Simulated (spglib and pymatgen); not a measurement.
YB2 in P6/mmm

Space group P6/mmm (No. 191); a = 3.301 Å, b = 3.301 Å, c = 3.862 Å, α = 90.00°, β = 90.00°, γ = 120.00°

```json
[
 {"atom": "Y", "site": "1a", "symmetry": "6/mmm", "x": "0.0000", "y": "0.0000", "z": "0.0000"},
 {"atom": "B", "site": "2d", "symmetry": "-6m2", "x": "0.3333", "y": "0.6667", "z": "0.5000"}
]
```

In the conventional cell, repeated periodically, the B atom at (0.3333, 0.6667, 0.5000) of the first cell is removed; no atom relaxes.

Question: What space group results, and how do the sites split?

Answer: Hexagonal, point group -6m2 (order 12, from 24), Pearson symbol hP2. Geometry alone; nothing is said of energy. Sites in one of the equivalent settings:

Space group P-6m2 (No. 187); a = b = 3.3008 Å, c = 3.8625 Å, α = β = 90.00°, γ = 120.00°

```
atom  site  symmetry       x       y       z
----  ----  --------  ------  ------  ------
Y       1a      -6m2  0.0000  0.0000  0.0000
B       1f      -6m2  0.6667  0.3333  0.5000
```

The structure is the DFT-relaxed one (GGA, GGA+U or r2SCAN) of Materials Project entry mp-1542. By spglib and pymatgen, symprec 0.01 Å.
